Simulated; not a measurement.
**Transmission past a defect: armchair graphene nanoribbon (N = 4, H edges), Pt in place of one C**

What does the defect do to the conductance?

Program: an electronic-structure code. Level of theory: DFT PBE, plane waves, PAW; relaxation of a wire's period, in the first sound run; inputs show where later runs differ. Results are calculated unless marked as measured.

Report form: the programs' logs are mostly left out.

### 1. The starting structure

The cell holds 12 atoms: 8 C and 4 H. Its edges and angles: a = 12.543 Å, b = 7.000 Å, c = 4.260 Å, α = 90.0°, β = 90.0°, γ = 90.0°. Vacuum lies along a and b. The structure's axis is c.

### 2. Relaxation of atoms and period

Band widths follow the bond lengths, so the wire is relaxed first. The atoms and the third cell vector are free; the box across stays fixed as vacuum. A Fermi-Dirac smearing is set since the result may be a metal. The pressure printed is a third of the stress's trace over the whole box, vacuum included; only the stress along the axis is relaxed.

input.yaml reads:

```yaml
crystal:
  lattice:
    - [12.543, 0.0, 0.0]
    - [0.0, 7.0, 0.0]
    - [0.0, 0.0, 4.26]
  atoms:
    - { symbol: C, position: [0.352917738, 0.5, 0.0] }
    - { symbol: C, position: [0.549004172, 0.5, 0.0] }
    - { symbol: C, position: [0.352917738, 0.5, 0.333333333] }
    - { symbol: C, position: [0.549004172, 0.5, 0.333333333] }
    - { symbol: H, position: [0.720925025, 0.5, 0.374413146] }
    - { symbol: H, position: [0.279040102, 0.5, 0.458920188] }
    - { symbol: C, position: [0.450960955, 0.5, 0.5] }
    - { symbol: C, position: [0.647047389, 0.5, 0.5] }
    - { symbol: C, position: [0.450960955, 0.5, 0.833333333] }
    - { symbol: C, position: [0.647047389, 0.5, 0.833333333] }
    - { symbol: H, position: [0.279040102, 0.5, 0.874413146] }
    - { symbol: H, position: [0.720925025, 0.5, 0.958920188] }
kpoints:
  mp_grid: { grid: [1, 1, 19] }
scf:
  occupations: { method: fermi_dirac, width: 0.05 }
hamiltonian:
  xc: pbe
relax:
  cell: { fix: [a, b, alpha, beta, gamma] }
  max_steps: 60
```

Command:

```sh
$ dft run input.yaml --threads 8 --pin off --max-ram 16384MiB --backend cpu --events-out ev --progress --plain --runs-dir out
```

Elapsed: 5.5 s, on 8 threads of Arm Neoverse V1, shared host; peak memory 0.92 GiB.

Step by step:

```
step  energy less that of the first step (eV)  largest force component (eV/Å)  pressure (GPa)  volume (Å³)
   1                                   0.0000                          2.6294            0.26       374.03
   2                                  -0.2170                          0.8073            0.05       379.06
   3                                  -0.2324                          0.0689            0.07       379.46
   4                                  -0.2326                          0.0148            0.02       379.64
   5                                  -0.2326                          0.0078            0.02       379.64
  6*                                  -0.2373                          0.0072            0.04       379.64
```

Relaxation steps marked * repeat the geometry before them on a plane-wave basis chosen anew for their cell, so energy and pressure can jump there.

The run keeps the 8 symmetry operations that it works with, so distortions that break them were not tested.

```
cell as run  before  after  change
      c (Å)   4.260  4.324  +1.5 %
```

The atoms that moved most (Å, along periodic axes as changes of fractional coordinates times the final cell, across vacuum about the mean position):

| atom | dx | dy | dz | length |
| --- | --- | --- | --- | --- |
| H12 | 0.010 | 0.000 | -0.066 | 0.067 |
| H6 | -0.010 | 0.000 | -0.066 | 0.067 |
| H5 | 0.010 | 0.000 | 0.066 | 0.067 |
| H11 | -0.010 | 0.000 | 0.066 | 0.067 |
| C1 | 0.023 | 0.000 | 0.036 | 0.043 |
| C8 | -0.023 | 0.000 | 0.036 | 0.043 |
| C3 | 0.023 | 0.000 | -0.036 | 0.043 |
| C10 | -0.023 | 0.000 | -0.036 | 0.043 |

Numbers from this step:

* cell length along the wire: 4.324 Å

The cell's length comes to 4.324 Å with spin left out.

### 3. The wire at its relaxed period

This step: DFT PBE, plane waves, PAW; channels and complex bands of a perfect wire.

At the relaxed period the Bloch states of the perfect wire are found at each energy: those that move forward count the open channels, and those that decay describe how a disturbance dies away inside the wire itself. An energy step of 0.05 eV is too coarse for the program's thermal average, and saves time.

input.yaml reads:

```yaml
crystal:
  lattice:
    - [12.543, 0.0, 0.0]
    - [0.0, 7.0, 0.0]
    - [0.0, 0.0, 4.3239214408]
  atoms:
    - { symbol: C, position: [0.354757898, 0.5, 0.008257472] }
    - { symbol: C, position: [0.548978842, 0.5, 0.999325095] }
    - { symbol: C, position: [0.354757898, 0.5, 0.325075861] }
    - { symbol: C, position: [0.548978842, 0.5, 0.334008238] }
    - { symbol: H, position: [0.721727157, 0.5, 0.389700584] }
    - { symbol: H, position: [0.27823797, 0.5, 0.44363275] }
    - { symbol: C, position: [0.450986285, 0.5, 0.499325095] }
    - { symbol: C, position: [0.645207229, 0.5, 0.508257472] }
    - { symbol: C, position: [0.450986285, 0.5, 0.834008238] }
    - { symbol: C, position: [0.645207229, 0.5, 0.825075861] }
    - { symbol: H, position: [0.27823797, 0.5, 0.889700584] }
    - { symbol: H, position: [0.721727157, 0.5, 0.94363275] }
kpoints:
  mp_grid: { grid: [1, 1, 19] }
scf:
  occupations: { method: fermi_dirac, width: 0.05 }
hamiltonian:
  xc: pbe
output:
  transmission:
    e_range: [-1.5, 1.5]
    de: 0.05
    kmesh: [1, 1]
    reduced_basis: true
    leads: [[0, 0]]
basis:
  ecutwfc: "340 eV"
```

Run time: 17 s. Hardware: 8 threads; peak memory 1.2 GiB.

Numbers from this step:

```yaml
channels_at_the_energy_nearest_the_fermi_level_one_spin: 0
slowest_decay_in_the_lead_at_the_energy_nearest_the_fermi_level: 0.1662 Å⁻¹
band_gap: 2.463 eV
```

The open channels of the lead, one spin by energy, zero at the Fermi level:

energy (eV), open channels of the lead, one spin and a bar:
```
    -1.50       2.00 ##############################
    -1.40       1.00 ###############
    -1.35       1.00 ###############
    -1.25       0.00 
    -1.20       0.00 
    -1.10       0.00 
    -1.00       0.00 
    -0.95       0.00 
    -0.85       0.00 
    -0.75       0.00 
    -0.70       0.00 
    -0.60       0.00 
    -0.55       0.00 
    -0.45       0.00 
    -0.35       0.00 
    -0.30       0.00 
    -0.20       0.00 
    -0.10       0.00 
    -0.05       0.00 
     0.00       0.00 
     0.05       0.00 
     0.10       0.00 
     0.20       0.00 
     0.30       0.00 
     0.35       0.00 
     0.45       0.00 
     0.55       0.00 
     0.60       0.00 
     0.70       0.00 
     0.75       0.00 
     0.85       0.00 
     0.95       0.00 
     1.00       0.00 
     1.10       0.00 
     1.20       0.00 
     1.25       1.00 ###############
     1.35       2.00 ##############################
     1.40       2.00 ##############################
     1.50       2.00 ##############################
```

The slowest values at each energy, most degenerate partners merged, listed up to 1.5 1/Å. The Im kz of the slowest decaying states by energy, zero at the Fermi level:

```
energy (eV)  decay 1 (Å⁻¹)  decay 2 (Å⁻¹)  decay 3 (Å⁻¹)  decay 4 (Å⁻¹)
      -1.50          0.460          0.480          0.554          0.878
      -1.35         0.0529          0.469          0.486          0.557
      -1.20         0.0936          0.102          0.478          0.492
      -1.05          0.118          0.200          0.486          0.497
      -0.90          0.135          0.263          0.493          0.501
      -0.75          0.147          0.313          0.499          0.505
      -0.60          0.156          0.358          0.505          0.509
      -0.45          0.162          0.402          0.510          0.512
      -0.30          0.166          0.457          0.514          0.514
      -0.15          0.167          0.512          0.517          0.517
       0.00          0.166          0.504          0.518          0.520
       0.15          0.163          0.494          0.520          0.522
       0.30          0.158          0.481          0.521          0.524
       0.45          0.150          0.466          0.522          0.525
       0.60          0.140          0.448          0.522          0.525
       0.75          0.126          0.426          0.522          0.525
       0.90          0.106          0.399          0.522          0.524
       1.05         0.0787          0.364          0.521          0.523
       1.20         0.0198          0.314          0.520          0.520
       1.35          0.409          0.517          0.519          0.563
       1.50          0.438          0.513          0.518          0.561
```

By hand: a barrier of this wire, of length L, would pass T ∝ exp(−2κL) at this energy; with κ = 0.166 Å⁻¹ one decade takes ln 10 / (2κ) = 6.93 Å.

At the computed energy nearest the Fermi level there are 0 channels a spin; the gap is 2.46 eV.

### 4. Relaxation of the scattering region

This step: DFT PBE, plane waves, PAW; relaxation of a junction in a wire, ends held.

System of this step: armchair graphene nanoribbon (N = 4, H edges), Pt in place of one C. The cell holds 84 atoms: 55 C, 28 H and 1 Pt. Its edges and angles: a = 12.543 Å, b = 7.000 Å, c = 30.267 Å, α = 90.0°, β = 90.0°, γ = 90.0°. Regions: held atoms, 48 atoms (32 C and 16 H); free atoms, 36 atoms (23 C, 12 H and 1 Pt). Vacuum lies along a and b. The structure's axis is c.

36 atoms at the defect are free to relax, while 48 stay where the perfect wire has them, so that the ends still repeat as a lead. The cutoff is set under the files' recommended one to save time.

input.yaml reads:

```yaml
crystal:
  lattice:
    - [12.543, 0.0, 0.0]
    - [0.0, 7.0, 0.0]
    - [0.0, 0.0, 30.2674500853]
  atoms:
    - { symbol: C, position: [0.354757898, 0.5, 0.001179639] }
    - { symbol: C, position: [0.548978842, 0.5, 0.999903585] }
    - { symbol: C, position: [0.354757898, 0.5, 0.046439409] }
    - { symbol: C, position: [0.548978842, 0.5, 0.047715463] }
    - { symbol: H, position: [0.721727157, 0.5, 0.055671512] }
    - { symbol: H, position: [0.27823797, 0.5, 0.063376107] }
    - { symbol: C, position: [0.450986285, 0.5, 0.071332156] }
    - { symbol: C, position: [0.645207229, 0.5, 0.07260821] }
[... 72 atom lines left out ...]
    - { symbol: C, position: [0.450986285, 0.5, 0.976286891] }
    - { symbol: C, position: [0.645207229, 0.5, 0.975010837] }
    - { symbol: H, position: [0.27823797, 0.5, 0.984242941] }
    - { symbol: H, position: [0.721727157, 0.5, 0.991947536] }
magnetization:
  spin_polarized: true
kpoints:
  mp_grid: { grid: [1, 1, 1] }
scf:
  occupations: { method: fermi_dirac, width: 0.1 }
hamiltonian:
  xc: pbe
relax:
  constraints:
    - { sites: [0, 1, 2, 3, 4, 5, 6, 7, 8, 9, 10, 11, 12, 13, 14, 15, 16, 17, 18, 19, 20, 21, 22, 23, 60, 61, 62, 63, 64, 65, 66, 67, 68, 69, 70, 71, 72, 73, 74, 75, 76, 77, 78, 79, 80, 81, 82, 83] }
  f_tol: 0.07
  max_steps: 30
basis:
  ecutwfc: "340 eV"
```

The job ended after 4.3 min (8 threads; peak memory 2.7 GiB; 33 min of CPU time).

The steps of the relaxation:

```csv
step,energy less that of the first step (eV),largest force component (eV/Å)
1,0.0000,25.2712
2,-9.8863,8.4636
3,-11.7854,2.9777
4,-12.2341,0.3940
5,-12.3857,0.5937
6,-12.4686,0.3965
7,-12.5153,0.2274
8,-12.5486,0.1341
9,-12.5781,0.1174
10,-12.6027,0.1239
11,-12.6224,0.0644
12,-12.6224,0.0644
13,-12.6363,0.0687
14,-12.6444,0.1067
15,-12.6485,0.0917
16,-12.6526,0.0623
17,-12.6526,0.0623
18,-12.6559,0.1033
19,-12.6574,0.1019
20,-12.6594,0.0808
21,-12.6621,0.0554
```

The atoms that moved most (Å):

| atom | dx | dy | dz | length |
| --- | --- | --- | --- | --- |
| H47 | 0.107 | 1.778 | 0.327 | 1.811 |
| H42 | -0.209 | 1.751 | -0.374 | 1.803 |
| Pt43 | 0.114 | 1.610 | 0.027 | 1.614 |
| C39 | -0.180 | 1.538 | -0.290 | 1.575 |
| C49 | 0.037 | 1.324 | 0.260 | 1.350 |
| C45 | 0.004 | 1.148 | 0.262 | 1.178 |
| C37 | 0.020 | 1.079 | -0.178 | 1.094 |
| H35 | 0.067 | 1.042 | -0.271 | 1.079 |

This step gave:

* energy at zero smearing: -26760.0578 eV

The largest force component on a free atom ends at 0.055 eV/Å, under the limit of 0.07. Pt ends nearest to C at 1.93 Å, C at 1.94 Å and C at 1.94 Å. 9 atoms of the wire itself, hydrogen apart, moved by over 0.45 Å, up to 1.58 Å.

[end of part 1 of 2]

[Logs are printed without paths, hosts, clocks, repeated set-up lines and the standing remarks that a program may print on its own settings, such as how far it seeks lower states.]

[Hosts, paths, dates, database ids (printed as entryN), source tags and the programs' standing remarks are cut or masked in the printed files.]
